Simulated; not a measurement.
Job for the program: R-B3LYP/def2-TZVPP on C3H3NO (SMILES c1cnoc1).

Input for the program:
```yaml
crystal:
  periodic: [false, false, false]
  atoms:
    - {symbol: C, position_ang: [0.00877220, 0.73247992, -0.26735734]}
    - {symbol: C, position_ang: [1.08358327, -0.14373547, 0.04012039]}
    - {symbol: N, position_ang: [0.66818000, -1.30443734, 0.46834435]}
    - {symbol: O, position_ang: [-0.72487096, -1.22583736, 0.45551018]}
    - {symbol: C, position_ang: [-1.08624394, -0.01183329, 0.01667255]}
    - {symbol: H, position_ang: [0.05098357, 1.74144511, -0.63597476]}
    - {symbol: H, position_ang: [2.14474363, 0.03555951, -0.03736719]}
    - {symbol: H, position_ang: [-2.14514778, 0.17635893, -0.03994818]}
basis:
  gaussian:
    orbitals: def2-TZVPP
hamiltonian:
  xc: {name: B3LYP}
scf: {lower_state_search: off}
```

Output:

```
WARN dft: RAYON_NUM_THREADS=1 ignored (pool sized by the plan → 1); use --threads N
Functional definition: B3LYP
these checks for a lower state are left out or cut short: stability, starts, cluster_reference, orbital_swaps, neighbouring_geometries, increment
integrals: 0.09 GiB planned
1023 factors; their error is unknown
mean field: 0.93 GiB planned
mean field evaluation 1: about -6691.7327 eV, gradient 5.1e1 eV
mean field evaluation 2: about -6689.4089 eV, gradient 5.9e1 eV
mean field evaluation 4: about -6697.6158 eV, gradient 6.3e0 eV
mean field evaluation 8: about -6697.6845 eV, gradient 6.0e-1 eV
mean field evaluation 16: about -6697.6849 eV, gradient 2.7e-5 eV
mean field -6697.68491834 eV, -246.1353808952 hartree, gradient 3.2e-6 eV, S^2 0.000000; 0 other end points of the search recorded, 0 dependent functions left out
reference -6697.68513574 eV, -246.1353888846 hartree; 18, 18 occupied and 179, 179 virtual orbitals, 1023 factors
Total energy: -6697.68513574 eV, -246.1353888846 hartree
Checks for a lower state left out: stability, starts, cluster_reference, orbital_swaps, neighbouring_geometries, increment
```

The calculation finished and met its thresholds.

Cost: around 4 core-seconds (rough).
